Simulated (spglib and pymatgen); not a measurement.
**Ce(SiIr)2: a form to analyse**

```
CELL_PARAMETERS angstrom
     -2.04987     2.04987     5.03517
      2.04987    -2.04987     5.03517
      2.04987     2.04987    -5.03517
ATOMIC_POSITIONS crystal
  Ce 0.00000 0.00000 0.00000
  Si 0.62313 0.62313 0.00000
  Si 0.37687 0.37687 0.00000
  Ir 0.25000 0.75000 0.50000
  Ir 0.75000 0.25000 0.50000
```

Problem. Compute the reciprocal basis b1, b2, b3 (a_i·b_j = 2π δ_ij).

Solution. rows in 1/Å:
```
0.0000  1.5326  0.6239
1.5326  0.0000  0.6239
1.5326  1.5326  0.0000
```

Zone volume 2.931 Å⁻³.

Problem. Reduce the Γ-centred 12×12×12 Monkhorst–Pack mesh by symmetry and time reversal: how many points are left?

Solution. 163 of 1728.

Problem. Give a standard band path and its points in this reciprocal basis.

Solution. This is not unique; one that fits is the path of Hinuma et al. (seekpath, lattice type tI2): Γ–X, X–P, P–N, N–Γ, Γ–M, M–S, S_0–Γ, X–R, G–M.

| point | k1 | k2 | k3 |
|---|---|---|---|
| Γ | 0.0000 | 0.0000 | 0.0000 |
| X | 0.0000 | 0.0000 | 0.5000 |
| P | 0.2500 | 0.2500 | 0.2500 |
| N | 0.0000 | 0.5000 | 0.0000 |
| M | 0.5000 | 0.5000 | -0.5000 |
| S | 0.2914 | 0.7086 | -0.2914 |
| S_0 | -0.2914 | 0.2914 | 0.2914 |
| R | -0.0829 | 0.0829 | 0.5000 |
| G | 0.5000 | 0.5000 | -0.0829 |

The structure is the DFT-relaxed one (GGA, GGA+U or r2SCAN) of Materials Project entry mp-4433. By spglib and pymatgen, symprec 0.01 Å.
